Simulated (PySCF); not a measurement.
C₄H₇BO, SMILES C1(C)=CB(O)C1.

Geometry: PBE0-D3(BJ)/def2-SVP. This is a generated structure with no PubChem entry under its InChIKey; it may be hypothetical. Other conformers were not sampled.

All values below come from TDDFT-PBE/def2-SVPD (PySCF).

Vertical excitations.  State labels are in the subgroup Cs.

Computed excitation energies, oscillator strengths and character:
```json
[
 {"state": "S1", "symmetry": "A\"", "energy (eV)": "5.34", "λ (nm)": "232", "f": "0.000", "main pairs": "HOMO−1→LUMO 99 %"},
 {"state": "S2", "symmetry": "A'", "energy (eV)": "5.74", "λ (nm)": "216", "f": "0.143", "main pairs": "HOMO→LUMO 91 %"},
 {"state": "S3", "symmetry": "A\"", "energy (eV)": "5.85", "λ (nm)": "212", "f": "0.000", "main pairs": "HOMO→LUMO+1 100 %"},
 {"state": "S4", "symmetry": "A\"", "energy (eV)": "6.10", "λ (nm)": "203", "f": "0.001", "main pairs": "HOMO−2→LUMO 98 %"},
 {"state": "S5", "symmetry": "A'", "energy (eV)": "6.33", "λ (nm)": "196", "f": "0.018", "main pairs": "HOMO−1→LUMO+1 99 %"},
 {"state": "S6", "symmetry": "A\"", "energy (eV)": "6.51", "λ (nm)": "190", "f": "0.001", "main pairs": "HOMO→LUMO+2 100 %"},
 {"state": "S7", "symmetry": "A\"", "energy (eV)": "6.88", "λ (nm)": "180", "f": "0.000", "main pairs": "HOMO−3→LUMO 99 %"},
 {"state": "S8", "symmetry": "A'", "energy (eV)": "6.97", "λ (nm)": "178", "f": "0.001", "main pairs": "HOMO−1→LUMO+2 99 %"},
 {"state": "S9", "symmetry": "A'", "energy (eV)": "6.99", "λ (nm)": "177", "f": "0.061", "main pairs": "HOMO−2→LUMO+1 96 %"},
 {"state": "S10", "symmetry": "A\"", "energy (eV)": "7.38", "λ (nm)": "168", "f": "0.005", "main pairs": "HOMO→LUMO+4 100 %"},
 {"state": "T1", "symmetry": "A'", "energy (eV)": "4.06", "λ (nm)": "306", "f": "0", "main pairs": "HOMO→LUMO 98 %"},
 {"state": "T2", "symmetry": "A\"", "energy (eV)": "5.03", "λ (nm)": "247", "f": "0", "main pairs": "HOMO−1→LUMO 99 %"},
 {"state": "T3", "symmetry": "A\"", "energy (eV)": "5.57", "λ (nm)": "222", "f": "0", "main pairs": "HOMO−2→LUMO 98 %"},
 {"state": "T4", "symmetry": "A\"", "energy (eV)": "5.79", "λ (nm)": "214", "f": "0", "main pairs": "HOMO→LUMO+1 99 %"}
]
```
Triplets are in the Tamm–Dancoff approximation, which puts them higher than full response would, so one can lie above its singlet here.
